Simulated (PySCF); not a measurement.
Gas-phase reaction: 2 SiCl + 2 F → SiCl2F2 + Si

Energies from PySCF (xtb for GFN2), thermal terms from the rigid-rotor harmonic-oscillator model, ideal gas at 1 bar. † marks an energy on the PBE0/def2-TZVP geometry and frequencies; other levels use their own. MP2 and CCSD(T) freeze the core. 6-31G* has spherical d functions here. Open shells (unrestricted): SiCl (multiplicity 2, electronic degeneracy 4), F (multiplicity 2, electronic degeneracy 6), Si (multiplicity 3, electronic degeneracy 9); the rest are closed-shell singlets. GFN2 has no spin-polarisation term. Spin-orbit splitting is ignored; it lowers the true energy and changes the entropy of SiCl, F, Si. MP2 isn't extrapolated to the basis-set limit; its ΔH°(298 K) is -1117.3 kJ in def2-SVP and -1192.7 kJ in def2-TZVPP. CCSD(T) isn't extrapolated to the basis-set limit; its ΔH°(298 K) is -1036.8 kJ in def2-SVP and -1110.4 kJ in def2-TZVPP. The harmonic model lacks anharmonicity and excited electronic states, which grow with temperature; levels with a mode under 35 cm⁻¹ are left out.

ΔH° and ΔS° at 298 K: CCSD(T)/def2-SVP† -1037 kJ, -307 J/K; GFN2-xTB -930 kJ, -299 J/K; HF/6-31G* -855 kJ, -311 J/K; HF/def2-TZVP† -883 kJ, -307 J/K; MP2/def2-SVP† -1117 kJ, -307 J/K.

### Question
With the heat capacities included, give log10 K (1 bar) at 500, 800, 1200, 1800, 2000 K from CCSD(T)/def2-SVP†, GFN2-xTB, HF/6-31G*, HF/def2-TZVP†, MP2/def2-SVP†.

### Answer
```csv
T (K),CCSD(T)/def2-SVP†,GFN2-xTB,HF/6-31G*,HF/def2-TZVP†,MP2/def2-SVP†
500,92.3,81.5,73.1,76.2,100.7
800,51.7,45.1,39.6,41.6,56.9
1200,29.2,24.9,21.0,22.5,32.7
1800,14.2,11.6,8.7,9.8,16.6
2000,11.3,8.9,6.3,7.3,13.4
```
